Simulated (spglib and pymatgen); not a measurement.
## VAs2 in C2/m

Space group C2/m (No. 12); a = 9.040 Å, b = 3.286 Å, c = 7.474 Å, α = γ = 90.00°, β = 119.96°

| atom | site | symmetry | x | y | z |
|---|---|---|---|---|---|
| V | 4i | m | 0.1546 | 0.0000 | 0.1946 |
| As | 4i | m | 0.4041 | 0.0000 | 0.1045 |
| As | 4i | m | 0.1476 | 0.0000 | 0.5348 |

Q: Expand the sites to the full conventional cell.

A: 12 atoms, in fractional coordinates:

```tsv
atom	x	y	z
V	0.1546	0.0000	0.1946
V	0.3454	0.5000	0.8054
V	0.6546	0.5000	0.1946
V	0.8454	0.0000	0.8054
As	0.0959	0.5000	0.8955
As	0.4041	0.0000	0.1045
As	0.5959	0.0000	0.8955
As	0.9041	0.5000	0.1045
As	0.1476	0.0000	0.5348
As	0.3524	0.5000	0.4652
As	0.6476	0.5000	0.5348
As	0.8524	0.0000	0.4652
```

Coordinates from mp-1072660 of the Materials Project (computed, not measured). (spglib and pymatgen; tolerance 0.01 Å.)
